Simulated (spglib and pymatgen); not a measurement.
Space group R-3, hexagonal axes (No. 148); a = b = 7.024 Å, c = 18.582 Å, α = β = 90.00°, γ = 120.00°

| atom | site | symmetry | x | y | z |
|---|---|---|---|---|---|
| Na | 6c | 3. | 0.0000 | 0.0000 | 0.1993 |
| Na | 3b | -3. | 0.0000 | 0.0000 | 0.5000 |
| Y | 3a | -3. | 0.0000 | 0.0000 | 0.0000 |
| Cl | 18f | 1 | 0.3807 | 0.0247 | 0.2466 |

The cell is strained by -3 % along [111]; perpendicular directions and fractional coordinates are kept.

Task: Give the symmetry of the changed crystal and its independent sites.

Result: Triclinic, point group -1 (order 2, from 6), Pearson symbol aP10. Geometry alone; nothing is said of energy. Sites in one of the equivalent settings:

Space group P-1 (No. 2); a = 6.998 Å, b = 7.017 Å, c = 7.203 Å, α = 61.46°, β = 62.04°, γ = 60.09°

```tsv
atom	site	symmetry	x	y	z
Na	2i	1	0.1993	0.1993	0.4022
Na	1h	-1	0.5000	0.5000	0.5000
Y	1a	-1	0.0000	0.0000	0.0000
Cl	2i	1	0.1093	0.3727	0.7399
Cl	2i	1	0.6273	0.2220	0.2601
Cl	2i	1	0.2220	0.8906	0.2601
```

Structure: Materials Project mp-675104, relaxed with DFT. By spglib and pymatgen, symprec 0.01 Å.
